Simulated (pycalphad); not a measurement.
Source of the numbers: pycalphad with the COST 507 light-alloy database (1999); pressure 1 atm. The database dates from 1999; later assessments differ in places, in temperatures and in the compounds included. Not assessed as a whole: an extrapolation from subsystems, which can miss ternary compounds. Phase fractions are per mole of atoms. Diffusion is slow at the low end, where real alloys seldom reach equilibrium.

Question: Give the equilibrium state of Al-1.32Cr-2.5Mn-1.17Mg (at.%) at 730 K.

Answer: fcc, fraction 0.732, with 0.05 Cr, 0.05 Mn, 1.6 Mg at.%; AL6MN, fraction 0.172, with no Cr, 14.3 Mn, no Mg at.%; AL13CR2, fraction 0.096, with 13.3 Cr, no Mn, no Mg at.%.

Question: Give the equilibrium state of Al-1.32Cr-2.5Mn-1.17Mg (at.%) at 490 K.

Answer: fcc, fraction 0.576, with <0.01 Cr, <0.01 Mn, 2.0 Mg at.%; AL12MN, fraction 0.325, with no Cr, 7.7 Mn, no Mg at.%; AL13CR2, fraction 0.099, with 13.3 Cr, no Mn, no Mg at.%.

Database names, with the compositions (at.%) that they take in these runs: AL13CR2: Al 87 Cr 13; AL6MN: Al 86 Mn 14; AL12MN: Al 92 Mn 8. An entry "none" or "no" means that the model of the phase leaves that element out.
